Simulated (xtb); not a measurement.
C$_{2}$HN$_{2}$, charge +1, singlet, from a rough starting geometry; GFN2-xTB (xtb 6.7.1).

xtb was given this input:
```
$ xtb mol.xyz --gfn 2 --chrg 1 --opt vtight --json

# file mol.xyz
5

N      0.06290587     0.02504128     1.29375344
C      0.01995631     0.01507394     0.13121396
C      0.05007656    -0.01039161    -1.26770061
N     -0.01194473    -0.02431979    -2.46202762
H      0.01294695     0.03130616     2.30300973
```

What the program printed (banner, timings and long lists left out):

```
   ID    Z sym.   atoms
    1    7 N      1, 4
    2    6 C      2, 3
    3    1 H      5

           -------------------------------------------------
          |                Calculation Setup                |
           -------------------------------------------------

           -------------------------------------------------
          |                 G F N 2 - x T B                 |
           -------------------------------------------------

          ...................................................
          :                      SETUP                      :
          :.................................................:
          :  # basis functions                  17          :
          :  # atomic orbitals                  17          :
          :  # shells                            9          :
          :  # electrons                        18          :
          :  max. iterations                   250          :
          :  Hamiltonian                  GFN2-xTB          :
          :  restarted?                      false          :
          :  GBSA solvation                  false          :
          :  PC potential                    false          :
          :  electronic temp.          300.0000000     K    :
          :  accuracy                    1.0000000          :
          :  -> integral cutoff          0.2500000E+02      :
          :  -> integral neglect         0.1000000E-07      :
          :  -> SCF convergence          0.1000000E-05 Eh   :
          :  -> wf. convergence          0.1000000E-03 e    :
          :  Broyden damping             0.4000000          :
          :  net charge                          1          :
          :  unpaired electrons                  0          :
          ...................................................

 iter      E             dE          RMSdq      gap      omega  full diag
   1     -9.8808829 -0.988088E+01  0.133E+01    4.26       0.0  T
   2     -9.8595993  0.212836E-01  0.112E+01    4.02       1.0  T
   3    -10.2026234 -0.343024E+00  0.584E+00    2.73       1.0  T
   4    -10.1690011  0.336223E-01  0.387E+00    3.55       1.0  T
   5    -10.2264765 -0.574754E-01  0.483E-01    2.91       1.0  T
   6    -10.2273720 -0.895448E-03  0.220E-01    2.80       1.0  T
   7    -10.2273983 -0.262692E-04  0.116E-01    2.78       1.0  T
   8    -10.2274334 -0.351229E-04  0.134E-02    2.80       3.3  T
   9    -10.2274339 -0.510200E-06  0.371E-03    2.80      12.1  T
  10    -10.2274339 -0.183866E-08  0.849E-04    2.80      52.7  T
  11    -10.2274339 -0.173263E-08  0.134E-04    2.80     335.0  T

   *** convergence criteria satisfied after 11 iterations ***

         :::::::::::::::::::::::::::::::::::::::::::::::::::::
         ::                     SUMMARY                     ::
         :::::::::::::::::::::::::::::::::::::::::::::::::::::
         :: total energy             -10.016088514781 Eh    ::
         :: gradient norm              0.132353292759 Eh/a0 ::
         :: HOMO-LUMO gap              2.799101561589 eV    ::
         ::.................................................::
         :: SCC energy               -10.227434427775 Eh    ::
         :: -> isotropic ES            0.150272728620 Eh    ::
         :: -> anisotropic ES         -0.028762268300 Eh    ::
         :: -> anisotropic XC          0.049605448896 Eh    ::
         :: -> dispersion             -0.001530997753 Eh    ::
         :: repulsion energy           0.211345912994 Eh    ::
         :: add. restraining           0.000000000000 Eh    ::
         :: total charge               1.000000000000 e     ::
         :::::::::::::::::::::::::::::::::::::::::::::::::::::

      -----------------------------------------------------------
     |                   =====================                   |
     |                        A N C O P T                        |
     |                   =====================                   |
[...]
 * total energy  :   -10.0227174 Eh     change        0.2746038E-03 Eh
 * total energy  :   -10.0231904 Eh     change       -0.4730131E-03 Eh
 * total energy  :   -10.0232243 Eh     change       -0.3386799E-04 Eh
 * total energy  :   -10.0232816 Eh     change       -0.5735642E-04 Eh
 * total energy  :   -10.0232947 Eh     change       -0.1301760E-04 Eh
 * total energy  :   -10.0233067 Eh     change       -0.1208826E-04 Eh
 * total energy  :   -10.0233217 Eh     change       -0.1496661E-04 Eh
 * total energy  :   -10.0233271 Eh     change       -0.5369814E-05 Eh
 * total energy  :   -10.0233281 Eh     change       -0.1008607E-05 Eh
 * total energy  :   -10.0233292 Eh     change       -0.1069313E-05 Eh
 * total energy  :   -10.0233297 Eh     change       -0.5640496E-06 Eh
 * total energy  :   -10.0233297 Eh     change       -0.1337687E-07 Eh
   *** GEOMETRY OPTIMIZATION CONVERGED AFTER 15 ITERATIONS ***
         :: total energy             -10.023329737580 Eh    ::
[...]
         :::::::::::::::::::::::::::::::::::::::::::::::::::::

           -------------------------------------------------
          |                Property Printout                |
           -------------------------------------------------

    * Orbital Energies and Occupations

         #    Occupation            Energy/Eh            Energy/eV
      -------------------------------------------------------------
         1        2.0000           -0.9855193             -26.8173
         2        2.0000           -0.9358311             -25.4653
         3        2.0000           -0.9074027             -24.6917
         4        2.0000           -0.8520728             -23.1861
         5        2.0000           -0.8466502             -23.0385
         6        2.0000           -0.8466493             -23.0385
         7        2.0000           -0.7627428             -20.7553
         8        2.0000           -0.7627427             -20.7553
         9        2.0000           -0.6984690             -19.0063 (HOMO)
        10                         -0.5929227             -16.1342 (LUMO)
        11                         -0.5929224             -16.1342
        12                         -0.4066507             -11.0655
        13                         -0.4066487             -11.0655
        14                         -0.3049706              -8.2987
        15                         -0.0521504              -1.4191
        16                          0.7411429              20.1675
        17                          1.2087960              32.8930
      -------------------------------------------------------------
                  HL-Gap            0.1055463 Eh            2.8721 eV
             Fermi-level           -0.6456958 Eh          -17.5703 eV

     #   Z          covCN         q      C6AA      α(0)
     1   7 N        1.772     0.090    20.292     6.670
     2   6 C        1.892     0.261    25.127     8.096
     3   6 C        1.892     0.178    26.849     8.369
     4   7 N        0.911     0.101    19.494     6.385
     5   1 H        0.860     0.369     0.539     1.150

 Mol. C6AA /au·bohr⁶  :        392.882917
 Mol. C8AA /au·bohr⁸  :       9828.675113
 Mol. α(0) /au        :         30.670284

Wiberg/Mayer (AO) data.
largest (>0.10) Wiberg bond orders for each atom

 ---------------------------------------------------------------------------
     #   Z sym  total        # sym  WBO       # sym  WBO       # sym  WBO
 ---------------------------------------------------------------------------
     1   7 N    3.724 --     2 C    2.653     5 H    0.840     4 N    0.216
     2   6 C    3.913 --     1 N    2.653     3 C    1.173
     3   6 C    3.964 --     4 N    2.762     2 C    1.173
     4   7 N    3.062 --     3 C    2.762     1 N    0.216
     5   1 H    0.864 --     1 N    0.840
 ---------------------------------------------------------------------------

Topologies differ in total number of bonds
Writing topology from bond orders to xtbtopo.mol

molecular dipole:
                 x           y           z       tot (Debye)
 q only:        0.056       0.027       0.977
   full:        0.059       0.033       1.488       3.787
molecular quadrupole (traceless):
                xx          xy          yy          xz          yz          zz
 q only:       -5.205       0.003      -5.206       0.158       0.227      10.411
  q+dip:       -5.421       0.004      -5.422       0.198       0.254      10.843
   full:       -3.480       0.003      -3.482       0.165       0.182       6.962

optimized geometry written to: xtbopt.xyz

           -------------------------------------------------
          | TOTAL ENERGY              -10.023329737580 Eh   |
          | GRADIENT NORM               0.000150525447 Eh/α |
          | HOMO-LUMO GAP               2.872060741336 eV   |
           -------------------------------------------------

normal termination of xtb
```
